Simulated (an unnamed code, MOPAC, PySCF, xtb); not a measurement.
Isomers of C4H10O: 1 is OC(C)(C)C, 2 is CCC(C)O; one conformer of each (the lowest of an xTB search), B3LYP-D3(BJ)/def2-TZVP minima.
Isomer 1 (charge 0, multiplicity 1):
```json
[
 {"atom": "C", "x (Å)": "0.2955", "y (Å)": "-1.2436", "z (Å)": "-0.8237"},
 {"atom": "C", "x (Å)": "-0.0167", "y (Å)": "0.1146", "z (Å)": "-0.2086"},
 {"atom": "C", "x (Å)": "1.1366", "y (Å)": "0.5913", "z (Å)": "0.6745"},
 {"atom": "C", "x (Å)": "-1.3238", "y (Å)": "0.0671", "z (Å)": "0.5829"},
 {"atom": "O", "x (Å)": "-0.1648", "y (Å)": "1.0054", "z (Å)": "-1.3294"},
 {"atom": "H", "x (Å)": "1.2111", "y (Å)": "-1.1887", "z (Å)": "-1.4133"},
 {"atom": "H", "x (Å)": "-0.5171", "y (Å)": "-1.5550", "z (Å)": "-1.4809"},
 {"atom": "H", "x (Å)": "0.4250", "y (Å)": "-1.9981", "z (Å)": "-0.0466"},
 {"atom": "H", "x (Å)": "2.0557", "y (Å)": "0.6556", "z (Å)": "0.0912"},
 {"atom": "H", "x (Å)": "0.9226", "y (Å)": "1.5801", "z (Å)": "1.0889"},
 {"atom": "H", "x (Å)": "1.3017", "y (Å)": "-0.0912", "z (Å)": "1.5106"},
 {"atom": "H", "x (Å)": "-1.5622", "y (Å)": "1.0518", "z (Å)": "0.9940"},
 {"atom": "H", "x (Å)": "-1.2549", "y (Å)": "-0.6338", "z (Å)": "1.4171"},
 {"atom": "H", "x (Å)": "-2.1451", "y (Å)": "-0.2420", "z (Å)": "-0.0644"},
 {"atom": "H", "x (Å)": "-0.3637", "y (Å)": "1.8864", "z (Å)": "-0.9925"}
]
```
Isomer 2 (charge 0, multiplicity 1):
```xyz
15

C      1.95445    -0.31206     0.13175
C      0.70749     0.33103    -0.46539
C     -0.58562    -0.08484     0.23382
C     -1.80308     0.64481    -0.31635
O     -0.77433    -1.50295     0.18454
H      1.87908    -1.39924     0.10815
H      2.85152    -0.01794    -0.41567
H      2.08598    -0.01218     1.17417
H      0.62330     0.07357    -1.52855
H      0.79075     1.42136    -0.42234
H     -0.49161     0.12964     1.30236
H     -1.70568     1.72477    -0.18788
H     -1.91988     0.44575    -1.38619
H     -2.70791     0.31440     0.19427
H     -0.90445    -1.75612    -0.73722
```

No zero-point or thermal terms.

The state that AM1 reach isn't checked.

Programs: the unnamed code with Gaussian orbitals; MOPAC for AM1 (differences of heats of formation); PySCF for the dispersion terms; xtb for the GFN methods. Values without a source in brackets are computed.

Problem. One of these levels gives -0.155 eV for the electronic energy of isomer 2 less that of isomer 1. Which one is it?
(A) HF/cc-pVDZ
(B) AM1
(C) PBE-D4/def2-TZVPP
(D) GFN2-xTB

Solution. B, AM1. The others give 0.116 (GFN2-xTB), 0.085 (HF/cc-pVDZ), 0.130 (PBE-D4/def2-TZVPP)
